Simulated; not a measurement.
CHNO, SMILES `N=C=O` (charge 0, multiplicity 1).

Cartesian coordinates (Å):
```xyz
4

N     -0.6696     0.3044    -0.2564
C      0.4902     0.0353    -0.0507
O      1.6355    -0.1065     0.0739
H     -1.4562    -0.2332     0.0610
```
Charge 0, multiplicity 1.

Give the natural occupations of the active orbitals, the CASSCF energy and the corrected energy for the program with frozen-core fic-MRCISD+Q@CASSCF(14e,12o)/cc-pVTZ // PBE0-D3(BJ)/def2-TZVP.


The natural occupations comes out as 1.99, 1.98, 1.98, 1.98, 1.97, 1.96, 1.96, 0.06, 0.06, 0.03, 0.02, 0.01, the CASSCF energy is -168.0140 Ha and the corrected energy is -168.4278 Ha. The weight of the reference comes out as 0.923.
